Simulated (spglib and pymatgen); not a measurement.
# ZrNbCo$_{4}$ in F-43m

```cif
data_Co16Nb4Zr4
_chemical_formula_sum 'Zr4 Nb4 Co16'
_space_group_name_H-M_alt 'F-43m'
_space_group_IT_number 216
_space_group_name_Hall 'F -4 2 3'
_cell_length_a 6.81879
_cell_length_b 6.81879
_cell_length_c 6.81879
_cell_angle_alpha 90.000
_cell_angle_beta 90.000
_cell_angle_gamma 90.000
loop_
_atom_site_label
_atom_site_type_symbol
_atom_site_symmetry_multiplicity
_atom_site_Wyckoff_symbol
_atom_site_fract_x
_atom_site_fract_y
_atom_site_fract_z
_atom_site_occupancy
Zr1 Zr 4 a 0.00000 0.00000 0.00000 1
Nb1 Nb 4 d 0.75000 0.75000 0.75000 1
Co1 Co 16 e 0.37469 0.37469 0.37469 1
```

**Question.** How many optical modes are there at Γ, of which symmetry, and which show in IR and Raman spectra?

**Answer.** Point group -43m, 6 atoms in the primitive cell, 18 modes. Γ = A1 + E + T1 + 4T2. Acoustic: T2. IR active: 3T2. Raman active: A1 + E + 3T2. Silent: T1. (Labels as in phonopy's character tables, standard setting.)

Coordinates from mp-1215214 of the Materials Project (computed, not measured). Worked out with spglib and pymatgen to 0.01 Å.
